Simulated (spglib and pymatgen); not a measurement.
**Nd(GePd)$_{2}$ structure problem**

Space group I4/mmm (No. 139); a = b = 4.3232 Å, c = 10.1187 Å, α = β = γ = 90.00°

| atom | site | symmetry | x | y | z |
|---|---|---|---|---|---|
| Nd | 2a | 4/mmm | 0.0000 | 0.0000 | 0.0000 |
| Ge | 4e | 4mm | 0.0000 | 0.0000 | 0.3777 |
| Pd | 4d | -4m2 | 0.0000 | 0.5000 | 0.2500 |

**Question.** Which reflections appear in the electron diffraction pattern down [011]?

**Answer.** one of each Friedel pair, out to 0.93 1/Å (kinematic intensities, thin crystal, no double diffraction; above 0.5 % of the strongest):

```csv
hkl,g (1/Å),d (Å),I (%)
0 1 -1,0.252,3.976,0.8
200,0.463,2.162,100
0 2 -2,0.503,1.988,2.0
2 2 -2,0.683,1.463,1.2
2 -2 2,0.683,1.463,1.2
0 3 -3,0.755,1.325,8.5
2 3 -3,0.885,1.130,5.9
2 -3 3,0.885,1.130,5.9
400,0.925,1.081,24
```

Structure: Materials Project mp-4725, relaxed with DFT. Worked out with spglib and pymatgen to 0.01 Å.
